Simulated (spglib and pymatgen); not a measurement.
The cell below is in an arbitrary setting: basis, origin, orientation and order of atoms are not standard.

```yaml
crystal:
  lattice:
    - [10.83744, -5.29381, -9.70195]
    - [1.49543, -7.44892, -0.21966]
    - [-0.39698, -7.66421, -5.80225]
  atoms:
    - { symbol: Ca, position: [0.04617, 0.60334, 0.68018] }
    - { symbol: Ca, position: [0.04617, 0.60334, 0.18018] }
    - { symbol: Ca, position: [0.54617, 0.03854, 0.18018] }
    - { symbol: Ca, position: [0.54617, 0.03854, 0.68018] }
    - { symbol: Cl, position: [0.93131, 0.09098, 0.07608] }
    - { symbol: Cl, position: [0.66103, 0.55090, 0.78428] }
    - { symbol: Cl, position: [0.43131, 0.98882, 0.57608] }
    - { symbol: Cl, position: [0.66103, 0.98882, 0.84636] }
    - { symbol: Cl, position: [0.16103, 0.65306, 0.28428] }
    - { symbol: Cl, position: [0.93131, 0.65306, 0.01400] }
    - { symbol: Cl, position: [0.43131, 0.55090, 0.51400] }
    - { symbol: Cl, position: [0.16103, 0.09098, 0.34636] }
    - { symbol: H, position: [0.89945, 0.93753, 0.42561] }
    - { symbol: H, position: [0.83168, 0.41718, 0.64939] }
    - { symbol: H, position: [0.26066, 0.92662, 0.71097] }
    - { symbol: H, position: [0.39945, 0.50693, 0.92561] }
    - { symbol: H, position: [0.33168, 0.71526, 0.14939] }
    - { symbol: H, position: [0.83168, 0.92662, 0.63995] }
    - { symbol: H, position: [0.26066, 0.41718, 0.72041] }
    - { symbol: H, position: [0.19289, 0.93753, 0.63217] }
    - { symbol: H, position: [0.19289, 0.13495, 0.93475] }
    - { symbol: H, position: [0.69289, 0.50693, 0.13217] }
    - { symbol: H, position: [0.76066, 0.22470, 0.21097] }
    - { symbol: H, position: [0.39945, 0.70435, 0.22819] }
    - { symbol: H, position: [0.33168, 0.22470, 0.13995] }
    - { symbol: H, position: [0.69289, 0.70435, 0.43475] }
    - { symbol: H, position: [0.76066, 0.71526, 0.22041] }
    - { symbol: H, position: [0.89945, 0.13495, 0.72819] }
    - { symbol: O, position: [0.19065, 0.86947, 0.77372] }
    - { symbol: O, position: [0.90169, 0.86947, 0.56268] }
    - { symbol: O, position: [0.69065, 0.77241, 0.29768] }
    - { symbol: O, position: [0.40169, 0.77241, 0.08664] }
    - { symbol: O, position: [0.90169, 0.34551, 0.58664] }
    - { symbol: O, position: [0.40169, 0.29637, 0.06268] }
    - { symbol: O, position: [0.19065, 0.34551, 0.79768] }
    - { symbol: O, position: [0.69065, 0.29637, 0.27372] }
```

Task: Reduce this cell to its standard setting and name the space group.

Result: Orthorhombic, point group mmm, Pearson symbol oP36; the primitive cell holds 36 atoms. Sites, in one of the equivalent choices of origin:

Space group Pbcn (No. 60); a = 5.8986 Å, b = 7.6007 Å, c = 12.1259 Å, α = β = γ = 90.00°

```tsv
atom	site	symmetry	x	y	z
Ca	4c	.2.	0.0000	0.2176	0.2500
H	8d	1	0.4013	0.2847	0.1033
H	8d	1	0.2547	0.1490	0.0355
Cl	8d	1	0.2810	0.4489	0.3649
O	8d	1	0.2620	0.2134	0.1055
```

The structure is the DFT-relaxed one (GGA, GGA+U or r2SCAN) of Materials Project entry mp-696166. Analysis: spglib and pymatgen, 0.01 Å.
